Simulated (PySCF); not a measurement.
Gas-phase reaction: 3 H₂SiNH + 5 H₃SiNH₂ = 2 Si₂H₅ + 4 SiH₂(NH₂)₂

Energies from PySCF, thermal terms from the rigid-rotor harmonic-oscillator model, ideal gas at 1 bar. † marks an energy on the PBE0/def2-TZVP geometry and frequencies; other levels use their own. 6-31G* has spherical d functions here. Open shells (unrestricted): Si₂H₅ (multiplicity 2); the rest are closed-shell singlets. H₂SiNH, H₃SiNH₂, Si₂H₅, SiH₂(NH₂)₂: computed as isolated molecules; such fragments, hydroxides, amides, oligomers or adducts are transient or little studied in the gas.

ωB97M-V/def2-TZVP† gives ΔH°(298 K) = -405 kJ.

**Question.** What do HF/6-31G*, PBE/def2-TZVP†, HF/def2-TZVP† give?

**Answer.** HF/6-31G*: -516 kJ; PBE/def2-TZVP†: -405 kJ; HF/def2-TZVP†: -499 kJ. For scale, ΔH°(298 K) is -405 kJ at this level, -435 kJ at ωB97X-V/def2-TZVP†, and runs from -516 to 171 kJ over the 20 levels computed.
